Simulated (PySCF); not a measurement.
Gas-phase reaction: B(OH)3 + HOCl ⇌ BCl + 2 H2 + 2 O2

Energies from PySCF, thermal terms from the rigid-rotor harmonic-oscillator model, ideal gas at 1 bar. † marks an energy on the PBE0/def2-TZVP geometry and frequencies. MP2 freezes the core. Open shells (unrestricted): O2 (multiplicity 3); the rest are closed-shell singlets. MP2 isn't extrapolated to the basis-set limit; its ΔH°(298 K) is 1217.7 kJ in def2-SVP and 1287.2 kJ in def2-TZVPP. The harmonic model lacks anharmonicity and excited electronic states, which grow with temperature; levels with a mode under 35 cm⁻¹ are left out. Internal rotation in B(OH)3 is treated as a harmonic vibration of one conformer, which makes the entropy rough.

ΔH° and ΔS° at 298 K: M06-2X/def2-TZVP† 1260 kJ, 377 J/K; MP2/def2-SVP† 1218 kJ, 377 J/K; MP2/def2-TZVPP† 1287 kJ, 377 J/K; PBE0/def2-QZVP† 1232 kJ, 377 J/K.

Q: With the heat capacities included, give log10 K (1 bar) at 600, 1200, 1600, 2000, 2500 K from M06-2X/def2-TZVP†, MP2/def2-SVP†, MP2/def2-TZVPP†, PBE0/def2-QZVP†.

A: 
```json
[
 {"T (K)": "600", "M06-2X/def2-TZVP†": "-89.7", "MP2/def2-SVP†": "-86.0", "MP2/def2-TZVPP†": "-92.1", "PBE0/def2-QZVP†": "-87.3"},
 {"T (K)": "1200", "M06-2X/def2-TZVP†": "-34.6", "MP2/def2-SVP†": "-32.7", "MP2/def2-TZVPP†": "-35.8", "PBE0/def2-QZVP†": "-33.4"},
 {"T (K)": "1600", "M06-2X/def2-TZVP†": "-20.9", "MP2/def2-SVP†": "-19.5", "MP2/def2-TZVPP†": "-21.7", "PBE0/def2-QZVP†": "-19.9"},
 {"T (K)": "2000", "M06-2X/def2-TZVP†": "-12.7", "MP2/def2-SVP†": "-11.5", "MP2/def2-TZVPP†": "-13.4", "PBE0/def2-QZVP†": "-11.9"},
 {"T (K)": "2500", "M06-2X/def2-TZVP†": "-6.2", "MP2/def2-SVP†": "-5.3", "MP2/def2-TZVPP†": "-6.7", "PBE0/def2-QZVP†": "-5.6"}
]
```
